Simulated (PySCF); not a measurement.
Gas-phase reaction: Si + 6 Cl + 2 SiF3 = 3 SiCl2F2

Method: PySCF energies plus ideal-gas RRHO corrections (1 bar). † marks an energy on the PBE0/def2-TZVP geometry and frequencies; other levels use their own. 6-31G* has spherical d functions here. Open shells (unrestricted): Si (multiplicity 3), Cl (multiplicity 2), SiF3 (multiplicity 2); the rest are closed-shell singlets. Spin-orbit splitting is ignored; it lowers the true energy and changes the entropy of Si, Cl.

HF/6-31G* gives ΔH°(298 K) = -1856 kJ.

Q: What do ωB97X-V/def2-TZVP†, PBE/def2-TZVP†, HF/def2-TZVP† give?

A: ωB97X-V/def2-TZVP†: -2614 kJ; PBE/def2-TZVP†: -2566 kJ; HF/def2-TZVP†: -1937 kJ. For scale, ΔH°(298 K) is -1856 kJ at this level, -2638 kJ at ωB97M-V/def2-TZVP†, and runs from -2941 to -1856 kJ over the 20 levels computed († marks an energy on the PBE0/def2-TZVP geometry).
